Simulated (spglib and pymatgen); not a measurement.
Space group R-3, hexagonal axes (No. 148); a = b = 10.1337 Å, c = 18.9523 Å, α = β = 90.00°, γ = 120.00°

```tsv
atom	site	symmetry	x	y	z
Ni	6c	3.	0.0000	0.0000	0.2430
Te	18f	1	0.0949	0.5099	0.0717
Te	18f	1	0.2347	0.1702	0.0907
O	18f	1	0.1110	0.2032	0.3066
O	18f	1	0.1942	0.1386	0.1875
O	6c	3.	0.0000	0.0000	0.4135
O	18f	1	0.0806	0.4154	0.2183
O	18f	1	0.0558	0.1839	0.0702
```

Primitive lattice vectors (Å):
```
 5.0668   2.9253   6.3174
-5.0668   2.9253   6.3174
 0.0000  -5.8507   6.3174
```

Task: Compute the reciprocal basis b1, b2, b3 (a_i·b_j = 2π δ_ij).

Result: rows in 1/Å:
```
 0.6200   0.3580   0.3315
-0.6200   0.3580   0.3315
 0.0000  -0.7159   0.3315
```

Zone volume 0.4415 Å⁻³.

Task: Reduce the Γ-centred 6×6×6 Monkhorst–Pack mesh by symmetry and time reversal: how many points are left?

Result: 40 of 216.

Structure: Materials Project mp-1196304, relaxed with DFT. Worked out with spglib and pymatgen to 0.01 Å.
